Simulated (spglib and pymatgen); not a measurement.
```cif
data_Mo2S8Ta2
_chemical_formula_sum 'Ta2 Mo2 S8'
_space_group_name_H-M_alt 'Cm'
_space_group_IT_number 8
_space_group_name_Hall 'C -2y'
_cell_length_a 12.72589
_cell_length_b 3.27429
_cell_length_c 5.67835
_cell_angle_alpha 90.000
_cell_angle_beta 98.605
_cell_angle_gamma 90.000
loop_
_atom_site_label
_atom_site_type_symbol
_atom_site_symmetry_multiplicity
_atom_site_Wyckoff_symbol
_atom_site_fract_x
_atom_site_fract_y
_atom_site_fract_z
_atom_site_occupancy
Ta1 Ta 2 a 0.25006 0.50000 0.91332 1
Mo1 Mo 2 a 0.24998 0.00000 0.41869 1
S1 S 2 a 0.37314 0.00000 0.78827 1
S2 S 2 a 0.37116 0.50000 0.29433 1
S3 S 2 a 0.12879 0.50000 0.21308 1
S4 S 2 a 0.12677 0.00000 0.70561 1
```

**Question.** What layers does a cut along (001) meet, and what is the surface unit cell?

**Answer.** Surface mesh 3.274 Å × 6.570 Å, angle 104.4°, area 20.83 Å². The stacking repeats (up to a lateral shift) every 5.614 Å. Layers (atoms within 0.1 Å grouped), per mesh:

```tsv
layer	height (Å)	atoms	gap to next (Å)
1	0.00	S	0.46
2	0.46	S	0.70
3	1.15	Mo	1.61
4	2.77	S	0.46
5	3.23	S	0.70
6	3.93	Ta	1.68
```

The structure is the DFT-relaxed one (GGA, GGA+U or r2SCAN) of Materials Project entry mp-1217917. (spglib and pymatgen; tolerance 0.01 Å.)
